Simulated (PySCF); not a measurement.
Isomers of C3H4O2. All species are isolated molecules in the gas phase. One relaxed conformer stands for each flexible species; it need not be the lowest. Strings in code marks are SMILES.

Quantity: electronic energy of isomers of C3H4O2 relative to `C=CC(=O)O` (C–C–C–O torsion 180°, O–C–O–H torsion 0°), in kcal/mol.

Case: `OCC1=CO1`. Geometry of `OCC1=CO1` (neutral, multiplicity 1, Å):

```xyz
9

O     -1.4131     0.5248    -1.0129
C     -0.8163    -0.5096    -0.2607
C      0.5546    -0.1873     0.1836
C      1.5602     0.5940     0.1972
O      1.3983    -0.8637     1.0248
H     -1.4603     1.3177    -0.4665
H     -1.4002    -0.7817     0.6291
H     -0.7790    -1.3935    -0.9022
H      2.3559     1.2993     0.2343
```

**Question.** Predict the electronic energy of isomers of C3H4O2 relative to `C=CC(=O)O` (C–C–C–O torsion 180°, O–C–O–H torsion 0°) from B3LYP-D3(BJ)/def2-TZVP (PySCF).

**Answer.** 99.7 kcal/mol.
